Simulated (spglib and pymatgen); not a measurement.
Space group P4/mbm (No. 127); a = b = 8.8065 Å, c = 6.3521 Å, α = β = γ = 90.00°

| atom | site | symmetry | x | y | z |
|---|---|---|---|---|---|
| Er | 4g | m.2m | 0.1827 | 0.3173 | 0.0000 |
| Ga | 16l | 1 | 0.2069 | 0.0610 | 0.2932 |
| Ga | 4f | 2.mm | 0.0000 | 0.5000 | 0.2840 |
| Os | 4h | m.2m | 0.1787 | 0.3213 | 0.5000 |
| Os | 2a | 4/m.. | 0.0000 | 0.0000 | 0.0000 |

All Ga atoms are moved by 0.15 Å along [010], the rest is kept.

Task: Give the symmetry of the changed crystal and its independent sites.

Result: Orthorhombic, point group mm2 (order 4, from 16), Pearson symbol oP30. (No energy is implied.) Sites in one of the equivalent settings:

Space group Pmc2₁ (No. 26); a = 6.352 Å, b = c = 8.807 Å, α = β = γ = 90.00°

```json
[
 {"atom": "Er", "site": "2a", "symmetry": "m..", "x": "0.0000", "y": "0.4327", "z": "0.1827"},
 {"atom": "Er", "site": "2a", "symmetry": "m..", "x": "0.0000", "y": "0.0673", "z": "0.8173"},
 {"atom": "Ga", "site": "4c", "symmetry": "1", "x": "0.2932", "y": "0.6890", "z": "0.2240"},
 {"atom": "Ga", "site": "4c", "symmetry": "1", "x": "0.2932", "y": "0.1890", "z": "0.3101"},
 {"atom": "Ga", "site": "4c", "symmetry": "1", "x": "0.2932", "y": "0.4569", "z": "0.4560"},
 {"atom": "Ga", "site": "4c", "symmetry": "1", "x": "0.2932", "y": "0.0431", "z": "0.5781"},
 {"atom": "Ga", "site": "4c", "symmetry": "1", "x": "0.2840", "y": "0.2500", "z": "0.0170"},
 {"atom": "Os", "site": "2b", "symmetry": "m..", "x": "0.5000", "y": "0.4287", "z": "0.1787"},
 {"atom": "Os", "site": "2b", "symmetry": "m..", "x": "0.5000", "y": "0.0713", "z": "0.8213"},
 {"atom": "Os", "site": "2a", "symmetry": "m..", "x": "0.0000", "y": "0.7500", "z": "0.0000"}
]
```

Coordinates from mp-647247 of the Materials Project (computed, not measured). Worked out with spglib and pymatgen to 0.01 Å.
